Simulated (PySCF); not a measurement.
Gas-phase reaction: Si₂H₆ + 2 F₂ ⇌ 2 SiHF₂ + 4 H

Computed with PySCF and rigid-rotor harmonic-oscillator thermochemistry at 1 bar. † marks an energy on the PBE0/def2-TZVP geometry and frequencies. MP2 freezes the core. Open shells (unrestricted): SiHF₂ (multiplicity 2), H (multiplicity 2); the rest are closed-shell singlets. SiHF₂: computed as isolated molecules; such fragments, hydroxides, amides, oligomers or adducts are transient or little studied in the gas. MP2 isn't extrapolated to the basis-set limit.

HF/def2-TZVP† gives ΔH°(298 K) = -756 kJ.

Q: What do PBE0/def2-QZVP†, MP2/def2-TZVPP†, PBE0/def2-SVP† give?

A: PBE0/def2-QZVP†: -397 kJ; MP2/def2-TZVPP†: -493 kJ; PBE0/def2-SVP†: -300 kJ. For scale, ΔH°(298 K) is -756 kJ at this level, -360 kJ at ωB97M-V/def2-TZVP†, and runs from -756 to -257 kJ over the 19 levels computed.
